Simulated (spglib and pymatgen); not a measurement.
# CrI$_{2}$ in Cmc2₁

Space group Cmc2₁ (No. 36); a = 3.951 Å, b = 8.042 Å, c = 14.657 Å, α = β = γ = 90.00°

| atom | site | symmetry | x | y | z |
|---|---|---|---|---|---|
| Cr | 4a | m.. | 0.0000 | 0.2046 | 0.1236 |
| I | 4a | m.. | 0.0000 | 0.2089 | 0.7434 |
| I | 4a | m.. | 0.0000 | 0.5868 | 0.0120 |

Task: What layers does a cut along (110) meet, and what is the surface unit cell?

Result: Surface mesh 4.480 Å × 14.657 Å, angle 90.0°, area 65.67 Å². The stacking repeats (up to a lateral shift) every 3.546 Å. Layers (atoms within 0.1 Å grouped), per mesh:

```csv
layer,height (Å),atoms,gap to next (Å)
1,0.01,Cr I,0.73
2,0.74,I,0.62
3,1.36,I,0.73
4,2.09,I Cr,1.47
```

Coordinates from mp-567687 of the Materials Project (computed, not measured). Analysis: spglib and pymatgen, 0.01 Å.
